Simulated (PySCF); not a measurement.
PySCF input (MN15/def2-TZVPD):

```python
from pyscf import gto, scf, dft

mol = gto.M(
    atom='''
    O    -0.85177096   -0.26286977   -1.11410600
    O    -0.78317183   -0.24781217    0.26778959
    N     0.38790164    0.11808364    0.85166684
    O     1.29552886    0.40735875    0.10110793
    ''',
    basis='def2-tzvpd',
    charge=-1,
    spin=0,
    verbose=4,
)

mf = dft.RKS(mol, xc='mn15').density_fit(auxbasis='def2-universal-jkfit')
mf.grids.level = 4
mf.conv_tol = 1e-9
mf.max_cycle = 100
mf.max_memory = 1500
mf.kernel()
if not mf.converged:
    mf = mf.newton()
    mf.kernel(mf.make_rdm1())
mf.analyze()
```

Output:

```
PySCF version 2.14.0

[INPUT] verbose = 4
[INPUT] num. atoms = 4
[INPUT] num. electrons = 32
[INPUT] charge = -1
[INPUT] spin (= nelec alpha-beta = 2S) = 0
[INPUT] symmetry False subgroup None
[INPUT] Mole.unit = angstrom
[INPUT] Symbol           X                Y                Z      unit          X                Y                Z       unit  Magmom
[INPUT]  1 O     -0.851770960000  -0.262869770000  -1.114106000000 AA   -1.609613835258  -0.496751871727  -2.105355213735 Bohr   0.0
[INPUT]  2 O     -0.783171830000  -0.247812170000   0.267789590000 AA   -1.479980267174  -0.468297131634   0.506048984110 Bohr   0.0
[INPUT]  3 N      0.387901640000   0.118083640000   0.851666840000 AA    0.733027862870   0.223145739392   1.609417076974 Bohr   0.0
[INPUT]  4 O      1.295528860000   0.407358750000   0.101107930000 AA    2.448194731870   0.769796471945   0.191066296722 Bohr   0.0

nuclear repulsion = 112.044284166601
number of shells = 55
number of NR pGTOs = 217
number of NR cGTOs = 157
basis = def2-tzvpd
ecp = {}

******** <class 'pyscf.df.df_jk.DFRKS'> ********
method = DFRKS
initial guess = minao
damping factor = 0
level_shift factor = 0
DIIS = <class 'pyscf.scf.diis.CDIIS'>
diis_start_cycle = 1
diis_space = 8
diis_damp = 0
SCF conv_tol = 1e-09
SCF conv_tol_grad = None
SCF max_cycles = 100
direct_scf = False
XC library pyscf.dft.libxc version 7.1.2
    S. Lehtola, C. Steigemann, M. J. T. Oliveira, and M. A. L. Marques,  SoftwareX 7, 1–5 (2018)
XC functionals = mn15
    H. S. Yu, X. He, S. L. Li, and D. G. Truhlar,  Chem. Sci. 7, 5032–5051 (2016)
    H. S. Yu, X. He, S. L. Li, and D. G. Truhlar,  Chem. Sci. 7, 5032–5051 (2016)
radial grids:
    Treutler-Ahlrichs [JCP 102, 346 (1995); DOI:10.1063/1.469408] (M4) radial grids

becke partition: Becke, JCP 88, 2547 (1988); DOI:10.1063/1.454033
pruning grids: <function nwchem_prune>
grids dens level: 4
symmetrized grids: False
atomic radii adjust function: <function treutler_atomic_radii_adjust>
small_rho_cutoff = 0
Set gradient conv threshold to 3.16228e-05
Initial guess from minao.
tot grids = 112656
******** <class 'pyscf.df.df.DF'> ********
auxbasis = def2-universal-jkfit
init E= -280.425286425447
  HOMO = -0.294799728557656  LUMO = -0.104535596751262  gap/eV = 5.17735
cycle= 1 E= -279.842266730451  delta_E= 0.583  |g|=  1.2  |ddm|= 1.95
  HOMO = 0.143340800296954  LUMO = 0.211653090272892  gap/eV = 1.85887
cycle= 2 E= -277.672626978989  delta_E= 2.17  |g|= 3.37  |ddm|= 2.52
  HOMO = -0.0179154565174255  LUMO = 0.212275232029634  gap/eV = 6.26381
[...]
cycle= 13 E= -280.118143627167  delta_E= -3.92e-10  |g|= 1.93e-05  |ddm|= 5.74e-05
  HOMO = -0.0501931276002306  LUMO = 0.176928524294254  gap/eV = 6.18029
Extra cycle  E= -280.118143626954  delta_E= 2.13e-10  |g|= 4.01e-05  |ddm|= 3.57e-05
converged SCF energy = -280.118143626954
**** SCF Summaries ****
Total Energy =                        -280.118143626953554
Nuclear Repulsion Energy =             112.044284166601130
One-electron Energy =                 -615.046409540612672
Two-electron Energy =                  222.883981747058016
Two-electron Coulomb Energy =          255.267140343259371
DFT Exchange-Correlation Energy =      -32.383158596201348
HOMO-LUMO gap [eV] =                     6.180294943200896
**** MO energy ****
MO #1   energy= -18.7168429979451  occ= 2
MO #2   energy= -18.6532648926645  occ= 2
MO #3   energy= -18.5809695159422  occ= 2
MO #4   energy= -14.0469853082233  occ= 2
MO #5   energy= -1.03321304815784  occ= 2
MO #6   energy= -0.91174886951891  occ= 2
MO #7   energy= -0.691541159177255 occ= 2
MO #8   energy= -0.452002965209708 occ= 2
MO #9   energy= -0.361627565200672 occ= 2
MO #10  energy= -0.339932639401436 occ= 2
MO #11  energy= -0.330609951888059 occ= 2
MO #12  energy= -0.218762040709656 occ= 2
MO #13  energy= -0.21337514807688  occ= 2
MO #14  energy= -0.113335955246505 occ= 2
MO #15  energy= -0.0719255718859188 occ= 2
MO #16  energy= -0.0501931276002306 occ= 2
MO #17  energy= 0.176928524294254  occ= 0
MO #18  energy= 0.226675483493267  occ= 0
MO #19  energy= 0.234823777613051  occ= 0
MO #20  energy= 0.249593394997636  occ= 0
MO #21  energy= 0.274046934737269  occ= 0
MO #22  energy= 0.277211083454883  occ= 0
MO #23  energy= 0.307366081471652  occ= 0
MO #24  energy= 0.308902880680254  occ= 0
MO #25  energy= 0.318919970340845  occ= 0
MO #26  energy= 0.327207636843935  occ= 0
MO #27  energy= 0.346222337233782  occ= 0
MO #28  energy= 0.350944595010455  occ= 0
MO #29  energy= 0.399215189599256  occ= 0
MO #30  energy= 0.425910620714364  occ= 0
MO #31  energy= 0.461382067475824  occ= 0
MO #32  energy= 0.474623675132203  occ= 0
MO #33  energy= 0.540803198113382  occ= 0
MO #34  energy= 0.568390747703217  occ= 0
MO #35  energy= 0.586552365469594  occ= 0
MO #36  energy= 0.603893564204831  occ= 0
MO #37  energy= 0.615089223964757  occ= 0
MO #38  energy= 0.623093643031144  occ= 0
MO #39  energy= 0.63198408749509   occ= 0
MO #40  energy= 0.640745171689432  occ= 0
MO #41  energy= 0.656272160096141  occ= 0
MO #42  energy= 0.66763871998331   occ= 0
MO #43  energy= 0.685505154545019  occ= 0
MO #44  energy= 0.7079480145534    occ= 0
MO #45  energy= 0.716862241815406  occ= 0
MO #46  energy= 0.746448797837098  occ= 0
MO #47  energy= 0.749143961066598  occ= 0
MO #48  energy= 0.752765314824764  occ= 0
MO #49  energy= 0.770634573816608  occ= 0
MO #50  energy= 0.793347890617094  occ= 0
MO #51  energy= 0.802026378007031  occ= 0
MO #52  energy= 0.826743345418942  occ= 0
MO #53  energy= 0.866644093424233  occ= 0
MO #54  energy= 0.872711705462072  occ= 0
MO #55  energy= 0.884057695885907  occ= 0
MO #56  energy= 0.937270966154856  occ= 0
MO #57  energy= 1.04470794836568   occ= 0
MO #58  energy= 1.05867979439601   occ= 0
MO #59  energy= 1.0737326342061    occ= 0
MO #60  energy= 1.11586915165195   occ= 0
MO #61  energy= 1.1282247476863    occ= 0
MO #62  energy= 1.14261052682802   occ= 0
MO #63  energy= 1.19401668225922   occ= 0
MO #64  energy= 1.20503017769213   occ= 0
MO #65  energy= 1.25485896630953   occ= 0
MO #66  energy= 1.33092725652472   occ= 0
MO #67  energy= 1.3559183473776    occ= 0
MO #68  energy= 1.47462792515541   occ= 0
MO #69  energy= 1.48534851303002   occ= 0
MO #70  energy= 1.51826704558704   occ= 0
MO #71  energy= 1.55509280443811   occ= 0
MO #72  energy= 1.60009355097267   occ= 0
MO #73  energy= 1.7047363184664    occ= 0
MO #74  energy= 1.79192182740088   occ= 0
MO #75  energy= 1.84899144872718   occ= 0
MO #76  energy= 1.91122383935871   occ= 0
MO #77  energy= 1.93349466099384   occ= 0
MO #78  energy= 2.01719294842606   occ= 0
MO #79  energy= 2.03400675045661   occ= 0
MO #80  energy= 2.07459840542759   occ= 0
MO #81  energy= 2.12455009895455   occ= 0
MO #82  energy= 2.19793309661747   occ= 0
MO #83  energy= 2.24001197861236   occ= 0
MO #84  energy= 2.27998836026206   occ= 0
MO #85  energy= 2.36764249540595   occ= 0
MO #86  energy= 2.45070551177613   occ= 0
MO #87  energy= 2.47102273577468   occ= 0
MO #88  energy= 2.48833193465384   occ= 0
MO #89  energy= 2.53473041154072   occ= 0
MO #90  energy= 2.64198159101544   occ= 0
MO #91  energy= 2.79577254485567   occ= 0
MO #92  energy= 2.90157247133812   occ= 0
MO #93  energy= 2.97925834252833   occ= 0
MO #94  energy= 3.04745982139396   occ= 0
MO #95  energy= 3.12596702256653   occ= 0
MO #96  energy= 3.13037664649622   occ= 0
MO #97  energy= 3.19522514322018   occ= 0
MO #98  energy= 3.24974147704275   occ= 0
MO #99  energy= 3.37605238056309   occ= 0
MO #100 energy= 3.41360000739386   occ= 0
MO #101 energy= 3.48552653622168   occ= 0
MO #102 energy= 3.60152370313338   occ= 0
MO #103 energy= 3.76407191263397   occ= 0
MO #104 energy= 3.92986496064192   occ= 0
MO #105 energy= 3.99462370193484   occ= 0
MO #106 energy= 4.006228445789     occ= 0
MO #107 energy= 4.1001272211146    occ= 0
[...]
```

It need not be the lowest isomer of its formula. Whether it binds its extra electron was not tested at this geometry.
